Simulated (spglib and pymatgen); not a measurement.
Simulated powder pattern, Cu Kα, λ = 1.54184 Å (kinematic, ideal powder, no thermal factors, no anomalous dispersion; the 14 strongest lines at most, above 1 %, up to 2θ = 90°):

```
2θ (°)  I/Imax (%)
------  ----------
18.20           15
26.21           94
31.80          100
41.66           70
42.38           41
53.35           23
53.94           34
56.65           19
63.99           30
66.45           19
71.06           12
72.74           12
82.05           12
89.72           11
```

To which candidate does the pattern belong?
A) BaSr(SnO3)2, P4/mmm (No. 123), a = b = 4.1464 Å, c = 8.2949 Å, α = β = γ = 90.00°
B) BaSr(CoO3)2, P-6m2 (No. 187), a = b = 5.6281 Å, c = 4.7442 Å, α = β = 90.00°, γ = 120.00°
C) Ba2YCoO5, P2₁/c (No. 14), a = 7.9062 Å, b = 6.1134 Å, c = 14.5103 Å, α = γ = 90.00°, β = 121.30°
D) SrLaCoO4, I4mm (No. 107), a = b = 3.8576 Å, c = 12.6016 Å, α = β = γ = 90.00°

B, BaSr(CoO3)2, P-6m2 (No. 187), a = b = 5.6281 Å, c = 4.7442 Å, α = β = 90.00°, γ = 120.00°

Other candidates: Ba2YCoO5, DFT-relaxed, Materials Project mp-1205054; SrLaCoO4, DFT-relaxed, Materials Project mp-1218161; BaSr(SnO3)2, DFT-relaxed, Materials Project mp-1227742.

Coordinates from mp-1205807 of the Materials Project (computed, not measured). Worked out with spglib and pymatgen to 0.01 Å.
